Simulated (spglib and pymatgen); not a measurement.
# LiTcH6O7 in P6₃mc

```cif
data_H12Li2O14Tc2
_chemical_formula_sum 'Li2 Tc2 H12 O14'
_space_group_name_H-M_alt 'P63mc'
_space_group_IT_number 186
_space_group_name_Hall 'P 6c -2c'
_cell_length_a 7.95206
_cell_length_b 7.95206
_cell_length_c 5.75633
_cell_angle_alpha 90.000
_cell_angle_beta 90.000
_cell_angle_gamma 120.000
loop_
_atom_site_label
_atom_site_type_symbol
_atom_site_symmetry_multiplicity
_atom_site_Wyckoff_symbol
_atom_site_fract_x
_atom_site_fract_y
_atom_site_fract_z
_atom_site_occupancy
Li1 Li 2 a 0.00000 0.00000 0.10569 1
Tc1 Tc 2 b 0.66667 0.33333 0.40533 1
H1 H 12 d 0.06464 0.32534 0.34862 1
O1 O 2 b 0.33333 0.66667 0.20548 1
O2 O 6 c 0.54658 0.09315 0.30760 1
O3 O 6 c 0.11908 0.23817 0.35561 1
```

### Question
Decompose the zone-centre vibrations into irreducible representations and say which are IR or Raman active.

### Answer
Point group 6mm, 30 atoms in the primitive cell, 90 modes. Γ = 10A1 + 5A2 + 10B1 + 5B2 + 15E1 + 15E2. Acoustic: A1 + E1. IR active: 9A1 + 14E1. Raman active: 9A1 + 14E1 + 15E2. Silent: 5A2 + 10B1 + 5B2. (Labels as in phonopy's character tables, standard setting.)

### Question
State what symmetry allows for the dielectric, piezoelectric and elastic tensors.

### Answer
```
Item                                                                                    Value
------------------------  -------------------------------------------------------------------
Point group                                                                               6mm
Centre of inversion                                                                        no
Chiral (Sohncke) group                                                                     no
Spontaneous polarisation                                                allowed, components z
Dielectric tensor                                       2 independent; non-zero ε11, ε22, ε33
Piezoelectric tensor                          3 independent; non-zero d15, d24, d31, d32, d33
Elastic tensor            5 independent; non-zero C11, C12, C13, C22, C23, C33, C44, C55, C66
```

(Cartesian frame: a along x, b in the xy plane; Voigt indices.)

The structure is the DFT-relaxed one (GGA, GGA+U or r2SCAN) of Materials Project entry mp-1192681. By spglib and pymatgen, symprec 0.01 Å.
